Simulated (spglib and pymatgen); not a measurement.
Simulated powder pattern, Cu Kα, λ = 1.54184 Å (kinematic, ideal powder, no thermal factors, no anomalous dispersion; the 14 strongest lines at most, above 1 %, up to 2θ = 90°):

```tsv
2θ (°)	I/Imax (%)
10.67	50
12.32	25
21.43	24
24.80	15
27.06	40
30.49	36
32.39	100
35.35	26
37.57	30
45.08	18
54.19	33
55.40	17
58.93	17
64.56	23
```

Q: To which candidate does the pattern belong?
A) Nd2MoC2, P4₂/mnm (No. 136), a = b = 5.8284 Å, c = 10.3678 Å, α = β = γ = 90.00°
B) Nd4Mg7Ge6, C2/m (No. 12), a = 16.6731 Å, b = 4.4107 Å, c = 12.5170 Å, α = γ = 90.00°, β = 122.39°
C) Nd6Mg23C, Fm-3m (No. 225), a = b = c = 14.3632 Å, α = β = γ = 90.00°
D) NdMg2Cu9, P6₃/mmc (No. 194), a = b = 5.0048 Å, c = 16.0460 Å, α = β = 90.00°, γ = 120.00°

A: C, Nd6Mg23C, Fm-3m (No. 225), a = b = c = 14.3632 Å, α = β = γ = 90.00°

Other candidates: NdMg2Cu9, DFT-relaxed, Materials Project mp-13221; Nd4Mg7Ge6, DFT-relaxed, Materials Project mp-1188412; Nd2MoC2, DFT-relaxed, Materials Project mp-603912.

Structure: Materials Project mp-1192447, relaxed with DFT. By spglib and pymatgen, symprec 0.01 Å.
